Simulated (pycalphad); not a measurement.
All values are pycalphad results on the COST 507 light-alloy database (1999) (1 atm), not direct measurements. The data set is of 1999 and partly superseded. Phase fractions are per mole of atoms. Kinetics are ignored, which matters at the lower temperatures.

### Question
Give the equilibrium state of Zr-12.22Al (at.%) at 1870 K.

### Answer
BCC_A2, fraction 0.590, with 8.5 Al at.%; LIQUID, fraction 0.410, with 17.6 Al at.%.

### Question
Give the equilibrium state of Zr-12.22Al (at.%) at 550 K.

### Answer
```
T = 550.00 K, P = 101325 Pa, N = 1 mol of atoms
G = -34808 J/mol, H = -6224 J/mol, S = 51.97 J/(mol K)  (SER reference)
chemical potentials (J/mol): Zr -23888, Al -113249
phase             fraction      x(Zr)      x(Al)
HCP_A3              0.5367     0.9881     0.0119
ALZR3               0.4633     0.7500     0.2500
```

Database names, with the compositions (at.%) that they take in these runs: ALZR3: Zr 75 Al 25. BCC_A2 is bcc; HCP_A3 is hcp.
